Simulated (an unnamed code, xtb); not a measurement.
Molecule: 3-fluoro-2,5-dihydrofuran, C₄H₅FO, net charge 0, singlet state. SMILES: FC1=CCOC1
Structure (B3LYP-D3(BJ)/def2-TZVP (unnamed code) minimum search):
```
C
C 1 1.3194
F 1 1.3372 2 127.76
H 2 1.0784 1 127.20 3 0.00
C 1 1.4945 2 112.67 4 -180.00
H 5 1.0970 1 112.10 2 -119.16
H 5 1.0970 6 108.01 1 123.99
O 5 1.4224 6 110.58 7 121.13
C 8 1.4397 5 110.58 6 120.21
H 9 1.0961 8 109.05 5 -121.26
H 9 1.0961 10 107.80 8 118.26
```

Harmonic wavenumbers from GFN2-xTB (xtb, at its own minimum), cm⁻¹: 85, 251, 367, 436, 579, 727, 770, 927, 945, 987, 994, 1007, 1092, 1119, 1154, 1182, 1229, 1290, 1304, 1469, 1474, 1738, 2858, 2860, 2898, 2900, 3175.

Question: Give the harmonic wavenumbers at B3LYP-D3(BJ)/def2-TZVP (unnamed code, finite differences of forces, unscaled).

Answer: 116, 260, 392, 464, 603, 756, 814, 896, 934, 978, 1030, 1069, 1106, 1169, 1218, 1230, 1295, 1375, 1403, 1520, 1528, 1749, 2991, 2997, 3010, 3014, 3240 cm⁻¹. Zero-point energy 53.1 kcal/mol.

Question: From these and the geometry, give the ideal-gas thermochemistry at 298.15 K and 1 atm (rigid rotor, harmonic oscillator).

Answer: Point group Cs, rotational symmetry number 1. Rotational constants 7.86, 3.231, 2.357 GHz. S(trans) 39.34, S(rot) 26.09, S(vib) 8.25, S(elec, spin only) 0.00, S 73.7 cal/(mol K). H(298) - H(0) 3.87 kcal/mol; G - E(el) 35.0 kcal/mol.
